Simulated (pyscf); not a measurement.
PySCF, gas phase, ωB97X-D3(BJ)/def2-SVP geometries.

**Question.** For the elementary gas-phase step O=Re(=O)(OH)(Cl)–Cl -> O=Re(=O)(=O)–Cl + HCl (singlet surface; Cl–Re, H–O broken, Cl–H formed), what barrier and reaction energy does r²SCAN/def2-TZVP give, measured from the reactant's lowest minimum found?

**Answer.** ΔE‡ = 16.7 kcal/mol, ΔE = +1.0 kcal/mol. ωB97M-D3(BJ)/def2-TZVP gives 21.9 kcal/mol and -0.4 kcal/mol. Zero-point energy shifts the barrier by -3.6 kcal/mol. It is an elimination, with an imaginary mode of 1449i cm⁻¹. This is the saddle that the search found; another between the same sides may lie lower. Elements past Kr carry the def2 core potentials, without spin-orbit coupling.
